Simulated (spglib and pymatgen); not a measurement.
Space group P-1 (No. 2); a = 5.0847 Å, b = 5.1422 Å, c = 7.7247 Å, α = 107.72°, β = 102.03°, γ = 101.67°

| atom | site | symmetry | x | y | z |
|---|---|---|---|---|---|
| Li | 2i | 1 | 0.5735 | 0.1954 | 0.6804 |
| Li | 1b | -1 | 0.0000 | 0.0000 | 0.5000 |
| Li | 1d | -1 | 0.5000 | 0.0000 | 0.0000 |
| Li | 2i | 1 | 0.7703 | 0.6055 | 0.1121 |
| Li | 2i | 1 | 0.7038 | 0.3855 | 0.3962 |
| Te | 2i | 1 | 0.1090 | 0.2110 | 0.2122 |
| O | 2i | 1 | 0.4251 | 0.3900 | 0.1530 |
| O | 2i | 1 | 0.0512 | 0.5632 | 0.3311 |
| O | 2i | 1 | 0.1322 | 0.8306 | 0.0440 |
| O | 2i | 1 | 0.7804 | 0.0099 | 0.2493 |
| O | 2i | 1 | 0.3369 | 0.1832 | 0.4282 |

Problem. List all atoms of the conventional cell.

Solution. 20 atoms, in fractional coordinates:

| atom | x | y | z |
|---|---|---|---|
| Li | 0.4265 | 0.8046 | 0.3196 |
| Li | 0.5735 | 0.1954 | 0.6804 |
| Li | 0.0000 | 0.0000 | 0.5000 |
| Li | 0.5000 | 0.0000 | 0.0000 |
| Li | 0.2297 | 0.3945 | 0.8879 |
| Li | 0.7703 | 0.6055 | 0.1121 |
| Li | 0.2962 | 0.6145 | 0.6038 |
| Li | 0.7038 | 0.3855 | 0.3962 |
| Te | 0.1090 | 0.2110 | 0.2122 |
| Te | 0.8910 | 0.7890 | 0.7878 |
| O | 0.4251 | 0.3900 | 0.1530 |
| O | 0.5749 | 0.6100 | 0.8470 |
| O | 0.0512 | 0.5632 | 0.3311 |
| O | 0.9488 | 0.4368 | 0.6689 |
| O | 0.1322 | 0.8306 | 0.0440 |
| O | 0.8678 | 0.1694 | 0.9560 |
| O | 0.2196 | 0.9901 | 0.7507 |
| O | 0.7804 | 0.0099 | 0.2493 |
| O | 0.3369 | 0.1832 | 0.4282 |
| O | 0.6631 | 0.8168 | 0.5718 |

Coordinates from mp-4804 of the Materials Project (computed, not measured). By spglib and pymatgen, symprec 0.01 Å.
